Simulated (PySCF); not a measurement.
Gas-phase reaction: (CH3)3SiH ⇌ SiH4 + C3H6 (cyclic)

Method: PySCF energies plus ideal-gas RRHO corrections (1 bar). † marks an energy on the PBE0/def2-TZVP geometry and frequencies. All species are closed-shell singlets.

LDA/def2-TZVP† gives ΔH°(298 K) = 241 kJ.

**Question.** What do HF/def2-TZVP†, M06-2X/def2-TZVP†, PBE0/def2-SVP† give?

**Answer.** HF/def2-TZVP†: 203 kJ; M06-2X/def2-TZVP†: 224 kJ; PBE0/def2-SVP†: 214 kJ. For scale, ΔH°(298 K) is 241 kJ at this level, 234 kJ at ωB97M-V/def2-TZVP†, and runs from 30 to 241 kJ over the 18 levels computed.
